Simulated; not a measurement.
**Be–F bond length (Å)**

A. BeF2 (P3₁21)
B. Li2BeF4 (R-3)

Plane-wave PAW calculations with the program, its default PAW set. Each column's cells are at rest at that level. Cells are local rest points, mostly with their start's symmetry. Larger cells are relaxed from a start prepared with the learned potential CHGNet, on a coarser mesh till forces fall under 0.03 eV/Å, which some starts already meet. Atoms count as bonded under 1.18 times the sum of their covalent radii (1.35 for H and a metal); two metal atoms count in their first shell alone, and not where both have two or more other neighbours (but for close pairs of Ga, In, Hg or Tl). Mean, with the range where bonds differ.

| cell | PBE | r2SCAN (own geometry) |
|---|---|---|
| A | 1.564 | 1.548 (1.546 to 1.551) |
| B | 1.57 | (withheld) |

**Question.** What belongs in the gaps?

**Answer.** 
- B, r2SCAN (own geometry): 1.55
